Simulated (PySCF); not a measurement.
ethyl acetate (C₄H₈O₂), SMILES CCOC(C)=O. The structure is a stationary point at r2SCAN-D4/def2-SVP. Other conformers were not sampled.

Computed equilibrium geometry at r2SCAN-D4/def2-SVP (PySCF confirms it by a frequency run) as Cartesian coordinates in Å (one conformer of several):
```xyz
14

C      2.1391    -0.6695    -0.0025
C      1.3665     0.5979    -0.3018
O      0.0314     0.3038    -0.7551
C     -0.8854     0.0564     0.2055
C     -2.2243    -0.2477    -0.4072
O     -0.6406     0.0840     1.3884
H      1.6860    -1.2064     0.8435
H      2.1570    -1.3336    -0.8804
H      3.1787    -0.4234     0.2649
H      1.3047     1.2428     0.5887
H      1.8212     1.1630    -1.1286
H     -2.9600    -0.4304     0.3842
H     -2.1435    -1.1295    -1.0607
H     -2.5464     0.5923    -1.0408
```
Charge 0, spin multiplicity 1.
